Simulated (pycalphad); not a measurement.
Computed with pycalphad from the COST 507 light-alloy database (1999), at 1 atm. The database dates from 1999; later assessments differ in places, in temperatures and in the compounds included. Diffusion is slow at the low end, where real alloys seldom reach equilibrium.

Molar enthalpy of Al-2.48W (at.%) in equilibrium (SER reference):

```json
[
 {"T (°C)": "1577", "H (kJ/mol)": "57.49", "phases": "LIQUID"},
 {"T (°C)": "1502", "H (kJ/mol)": "55.11", "phases": "LIQUID"},
 {"T (°C)": "1427", "H (kJ/mol)": "52.73", "phases": "LIQUID"},
 {"T (°C)": "1352", "H (kJ/mol)": "50.36", "phases": "LIQUID"},
 {"T (°C)": "1277", "H (kJ/mol)": "47.98", "phases": "LIQUID"},
 {"T (°C)": "1202", "H (kJ/mol)": "45.60", "phases": "LIQUID"},
 {"T (°C)": "1177", "H (kJ/mol)": "44.81", "phases": "LIQUID"},
 {"T (°C)": "1127", "H (kJ/mol)": "42.54", "phases": "LIQUID + AL4W"},
 {"T (°C)": "1052", "H (kJ/mol)": "39.39", "phases": "LIQUID + AL4W"},
 {"T (°C)": "977", "H (kJ/mol)": "36.59", "phases": "LIQUID + AL4W"},
 {"T (°C)": "902", "H (kJ/mol)": "33.97", "phases": "LIQUID + AL4W"},
 {"T (°C)": "802", "H (kJ/mol)": "30.36", "phases": "LIQUID + AL5W"},
 {"T (°C)": "727", "H (kJ/mol)": "27.91", "phases": "LIQUID + AL5W"},
 {"T (°C)": "652", "H (kJ/mol)": "16.26", "phases": "FCC_A1 + AL12W"},
 {"T (°C)": "627", "H (kJ/mol)": "15.43", "phases": "FCC_A1 + AL12W"},
 {"T (°C)": "577", "H (kJ/mol)": "13.81", "phases": "FCC_A1 + AL12W"},
 {"T (°C)": "502", "H (kJ/mol)": "11.49", "phases": "FCC_A1 + AL12W"},
 {"T (°C)": "427", "H (kJ/mol)": "9.26", "phases": "FCC_A1 + AL12W"},
 {"T (°C)": "352", "H (kJ/mol)": "7.10", "phases": "FCC_A1 + AL12W"},
 {"T (°C)": "277", "H (kJ/mol)": "5.00", "phases": "FCC_A1 + AL12W"}
]
```

Cooling from 1177 °C to 652 °C, across the freezing range, releases 28.5 kJ/mol, or 925 J/g. The slope is 32 J/(mol K) in the liquid and 33 J/(mol K) just below the solidus, where it includes any heat of precipitation. Liquidus 1167 °C, solidus 660 °C. Changes were sought between steps of 25 K, so a narrower field can be missed.

Database names, with the compositions (at.%) that they take in these runs: AL4W: Al 80 W 20; AL5W: Al 83 W 17; AL12W: Al 92 W 8. FCC_A1 is fcc.
